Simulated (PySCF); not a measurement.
C₄H₉FO.

```xyz
15

C     -2.3482     0.2146     0.2959
C     -0.9872     0.4943    -0.3356
C      0.1298    -0.3341     0.2700
F     -0.1182    -1.6849     0.0504
C      1.5058    -0.0225    -0.3139
O      1.8919     1.3109    -0.0749
H     -2.6050    -0.8515     0.2008
H     -3.1422     0.8033    -0.1884
H     -2.3490     0.4668     1.3694
H     -1.0152     0.2832    -1.4188
H     -0.7030     1.5534    -0.2276
H      0.1560    -0.1851     1.3684
H      2.2340    -0.7539     0.0853
H      1.4677    -0.1594    -1.4064
H      2.0846     1.4063     0.8647
```

Geometry optimised at ωB97X-D3(BJ)/def2-SVP. The values are those of a single conformer.

These are PBE/pcSseg-1 (PySCF) values and carry that method's errors. Non-relativistic, no solvent.

Computed absolute GIAO shielding of each atom: isotropic value and principal components (ppm):
```json
[
 {"atom": "C1", "σ(iso)": "167.4", "σ11": "152.8", "σ22": "167.4", "σ33": "182.1", "span": "29.4"},
 {"atom": "C2", "σ(iso)": "148.8", "σ11": "135.0", "σ22": "149.0", "σ33": "162.5", "span": "27.6"},
 {"atom": "C3", "σ(iso)": "78.6", "σ11": "48.0", "σ22": "65.9", "σ33": "122.0", "span": "74.1"},
 {"atom": "F4", "σ(iso)": "379.2", "σ11": "345.8", "σ22": "388.0", "σ33": "403.9", "span": "58.1"},
 {"atom": "C5", "σ(iso)": "108.1", "σ11": "79.6", "σ22": "100.7", "σ33": "143.9", "span": "64.2"},
 {"atom": "O6", "σ(iso)": "300.3", "σ11": "264.7", "σ22": "284.3", "σ33": "351.8", "span": "87.0"},
 {"atom": "H7", "σ(iso)": "29.7", "σ11": "25.1", "σ22": "29.0", "σ33": "34.9", "span": "9.8"},
 {"atom": "H8", "σ(iso)": "30.0", "σ11": "25.7", "σ22": "27.6", "σ33": "36.8", "span": "11.2"},
 {"atom": "H9", "σ(iso)": "30.4", "σ11": "26.5", "σ22": "28.3", "σ33": "36.6", "span": "10.1"},
 {"atom": "H10", "σ(iso)": "30.0", "σ11": "25.7", "σ22": "29.8", "σ33": "34.4", "span": "8.7"},
 {"atom": "H11", "σ(iso)": "29.2", "σ11": "24.0", "σ22": "30.1", "σ33": "33.5", "span": "9.4"},
 {"atom": "H12", "σ(iso)": "27.2", "σ11": "24.9", "σ22": "27.3", "σ33": "29.5", "span": "4.6"},
 {"atom": "H13", "σ(iso)": "27.1", "σ11": "22.9", "σ22": "27.6", "σ33": "30.8", "span": "8.0"},
 {"atom": "H14", "σ(iso)": "27.9", "σ11": "24.7", "σ22": "28.2", "σ33": "30.9", "span": "6.3"},
 {"atom": "H15", "σ(iso)": "31.8", "σ11": "23.3", "σ22": "28.6", "σ33": "43.4", "span": "20.1"}
]
```
